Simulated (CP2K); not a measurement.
The N K edge of 1,3,4-oxadiazole was computed by TDDFT (CP2K XAS_TDP, aug-cc-pVDZ, TDA) at these levels: BHandHLYP, PBEh(45%) and PBEh(45%) + GW2X. The first three lines of N2 (bonded to C and N) with a strength over 0.0015, energy in eV and strength:

```csv
run,first,second,third
1,395.90 (0.054),398.90 (0.002),400.14 (0.039)
2,401.12 (0.053),404.12 (0.002),405.36 (0.038)
3,398.12 (0.057),401.53 (0.002),402.42 (0.044)
```

Q: Which run is which?

Run 1: PBEh(45%) (45 % exact exchange). Run 2: PBEh(45%) + GW2X (45 % exact exchange). Run 3: BHandHLYP (50 % exact exchange). Self-interaction lifts the core level, so the uncorrected lines rise with the share of exact exchange. The GW2X run keeps the spacings of its parent: 3.00 eV between the first two lines in run 2, 3.00 eV in run 1. Its shift is +5.22 eV, since the Kohn–Sham level at this share of exchange lies that far above the quasiparticle level.

Measured cost of this study's runs, whether or not they are used above (CP2K, core-level spectrum, C2H2N2O, 7 atoms, basis aug-cc-pVDZ), all on 2 threads of Arm Neoverse V2, shared host:

| level | runs | wall time |
| --- | --- | --- |
| PBEh(45%), all-electron | 2 | 12 to 13 s each |
| BHandHLYP, all-electron | 1 | 42 s |

[Banner, clock and machine lines of the logs are left out without a mark of their own.]

[Logs are printed without paths, hosts, clocks, repeated set-up lines and the standing remarks that a program may print on its own settings, such as how far it seeks lower states.]

[Hosts, paths, dates, database ids (printed as entryN), source tags and the programs' standing remarks are cut or masked in the printed files.]
